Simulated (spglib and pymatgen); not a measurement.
```
Lu5Ni2Sb
1.0
   -3.69001     3.69001     6.57450
    3.69001    -3.69001     6.57450
    3.69001     3.69001    -6.57450
Lu Ni Sb
10 4 2
Direct
  0.00000   0.00000   0.00000
  0.50000   0.50000   0.00000
  0.79241   0.29241   0.81268
  0.20759   0.70759   0.18732
  0.29241   0.47973   0.50000
  0.70759   0.52027   0.50000
  0.47973   0.97973   0.18732
  0.52027   0.02027   0.81268
  0.97973   0.79241   0.50000
  0.02027   0.20759   0.50000
  0.13224   0.63224   0.76448
  0.86776   0.36776   0.23552
  0.63224   0.86776   0.50000
  0.36776   0.13224   0.50000
  0.25000   0.25000   0.00000
  0.75000   0.75000   0.00000
```

Task: What is the symmetry of this crystal? Give space group, standard cell and sites.

Result: Tetragonal, point group 4/mmm, Pearson symbol tI32; the primitive cell holds 16 atoms. Sites, in one of the equivalent choices of origin:

Space group I4/mcm (No. 140); a = b = 7.380 Å, c = 13.149 Å, α = β = γ = 90.00°

```
atom  site  symmetry       x       y       z
----  ----  --------  ------  ------  ------
Lu      4c     4/m..  0.0000  0.0000  0.0000
Lu     16l       ..m  0.3437  0.1563  0.1361
Ni      8h      m.2m  0.1322  0.3678  0.0000
Sb      4a       422  0.0000  0.0000  0.2500
```

Coordinates from mp-1210754 of the Materials Project (computed, not measured). (spglib and pymatgen; tolerance 0.01 Å.)
